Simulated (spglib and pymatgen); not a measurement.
# LaAl₃Cu in I4mm

Space group I4mm (No. 107); a = 4.2798 Å, b = 4.2798 Å, c = 10.6684 Å, α = 90.00°, β = 90.00°, γ = 90.00°

| atom | site | symmetry | x | y | z |
|---|---|---|---|---|---|
| La | 2a | 4mm | 0.0000 | 0.0000 | 0.9972 |
| Al | 2a | 4mm | 0.0000 | 0.0000 | 0.4029 |
| Al | 4b | 2mm. | 0.0000 | 0.5000 | 0.2466 |
| Cu | 2a | 4mm | 0.0000 | 0.0000 | 0.6308 |

In the conventional cell, repeated periodically, the La atom at (0.0000, 0.0000, 0.9972) of the first cell is removed; no atom relaxes.

Question: Which space group has the crystal after this change?

Answer: Tetragonal, point group 4mm (order 8, from 8), Pearson symbol tP9. Sites in one of the equivalent settings:

Space group P4mm (No. 99); a = 4.2798 Å, b = 4.2798 Å, c = 10.6684 Å, α = 90.00°, β = 90.00°, γ = 90.00°

| atom | site | symmetry | x | y | z |
|---|---|---|---|---|---|
| La | 1b | 4mm | 0.5000 | 0.5000 | 0.4972 |
| Al | 1a | 4mm | 0.0000 | 0.0000 | 0.4029 |
| Al | 2c | 2mm. | 0.0000 | 0.5000 | 0.2466 |
| Cu | 1b | 4mm | 0.5000 | 0.5000 | 0.1308 |
| Al | 1b | 4mm | 0.5000 | 0.5000 | 0.9029 |
| Al | 2c | 2mm. | 0.0000 | 0.5000 | 0.7466 |
| Cu | 1a | 4mm | 0.0000 | 0.0000 | 0.6308 |

Coordinates from mp-1070573 of the Materials Project (computed, not measured). (spglib and pymatgen; tolerance 0.01 Å.)
